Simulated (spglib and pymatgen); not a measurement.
**Sm5P12Ru19 in P-62m**

Space group P-62m (No. 189); a = 12.5901 Å, b = 12.5901 Å, c = 4.0109 Å, α = 90.00°, β = 90.00°, γ = 120.00°

```csv
atom,site,symmetry,x,y,z
Sm,3g,m2m,0.1841,0.1841,0.5000
Sm,2c,-6..,0.3333,0.6667,0.0000
P,3f,m2m,0.0000,0.1864,0.0000
P,6k,m..,0.1704,0.4765,0.5000
P,3f,m2m,0.0000,0.6258,0.0000
Ru,3f,m2m,0.0000,0.4452,0.0000
Ru,3g,m2m,0.7159,0.7159,0.5000
Ru,6j,m..,0.1847,0.3778,0.0000
Ru,6k,m..,0.1251,0.6339,0.5000
Ru,1a,-62m,0.0000,0.0000,0.0000
```

Problem. Generate every atomic position in the conventional cell.

Solution. 36 atoms, in fractional coordinates:

```csv
atom,x,y,z
Sm,0.0000,0.8159,0.5000
Sm,0.1841,0.1841,0.5000
Sm,0.8159,0.0000,0.5000
Sm,0.3333,0.6667,0.0000
Sm,0.6667,0.3333,0.0000
P,0.0000,0.1864,0.0000
P,0.1864,0.0000,0.0000
P,0.8136,0.8136,0.0000
P,0.1704,0.4765,0.5000
P,0.3061,0.8296,0.5000
P,0.4765,0.1704,0.5000
P,0.5235,0.6939,0.5000
P,0.6939,0.5235,0.5000
P,0.8296,0.3061,0.5000
P,0.0000,0.6258,0.0000
P,0.3742,0.3742,0.0000
P,0.6258,0.0000,0.0000
Ru,0.0000,0.4452,0.0000
Ru,0.4452,0.0000,0.0000
Ru,0.5548,0.5548,0.0000
Ru,0.0000,0.2841,0.5000
Ru,0.2841,0.0000,0.5000
Ru,0.7159,0.7159,0.5000
Ru,0.1847,0.3778,0.0000
Ru,0.1931,0.8153,0.0000
Ru,0.3778,0.1847,0.0000
Ru,0.6222,0.8069,0.0000
Ru,0.8069,0.6222,0.0000
Ru,0.8153,0.1931,0.0000
Ru,0.1250,0.6339,0.5000
Ru,0.3661,0.4911,0.5000
Ru,0.4911,0.3661,0.5000
Ru,0.5089,0.8750,0.5000
Ru,0.6339,0.1250,0.5000
Ru,0.8750,0.5089,0.5000
Ru,0.0000,0.0000,0.0000
```

Coordinates from mp-1204042 of the Materials Project (computed, not measured). (spglib and pymatgen; tolerance 0.01 Å.)
